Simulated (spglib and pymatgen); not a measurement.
## B3Ru7: one structure

Space group P6₃mc (No. 186); a = b = 7.4688 Å, c = 4.7096 Å, α = β = 90.00°, γ = 120.00°

```tsv
atom	site	symmetry	x	y	z
B	6c	.m.	0.3791	0.1896	0.3332
Ru	6c	.m.	0.1212	0.2424	0.2432
Ru	2b	3m.	0.3333	0.6667	0.0716
Ru	6c	.m.	0.5433	0.0866	0.0703
```

### Question
Which lines does a powder of this crystal give with Cu Kα radiation (λ = 1.54184 Å)?

### Answer
Simulated powder pattern, Cu Kα, λ = 1.54184 Å (kinematic, ideal powder, no thermal factors, no anomalous dispersion; the 30 strongest lines at most, above 1 %, up to 2θ = 90°):

```tsv
2θ (°)	I/Imax (%)	hkl
27.58	3.0	(2 0 -2 0)
33.62	18	(2 0 -2 1)
36.76	30	(2 1 -3 0)
38.22	9.9	(0002)
40.78	35	(1 0 -1 2)
41.62	100	(2 1 -3 1)
41.90	8.5	(3 0 -3 0)
45.54	2.7	(1 1 -2 2)
46.31	23	(3 0 -3 1)
47.78	17	(2 0 -2 2)
48.77	10	(2 2 -4 0)
54.07	5.2	(2 1 -3 2)
54.76	4.7	(3 1 -4 1)
58.00	2.5	(3 0 -3 2)
60.54	5.8	(4 0 -4 1)
63.60	2.5	(2 2 -4 2)
66.01	2.7	(3 2 -5 1)
66.17	7.4	(2 0 -2 3)
71.41	1.9	(2 1 -3 3)
73.16	3.5	(5 0 -5 0)
74.81	18	(3 0 -3 3)
75.77	17	(3 2 -5 2)
76.34	15	(5 0 -5 1)
76.53	14	(3 3 -6 0)
81.47	2.9	(3 1 -4 3)
81.80	1.7	(0004)
83.45	3.6	(1 0 -1 4)
86.23	2.0	(5 1 -6 1)
88.34	2.2	(2 0 -2 4)
88.94	4.4	(3 3 -6 2)
```

Structure: Materials Project mp-17535, relaxed with DFT. Analysis: spglib and pymatgen, 0.01 Å.
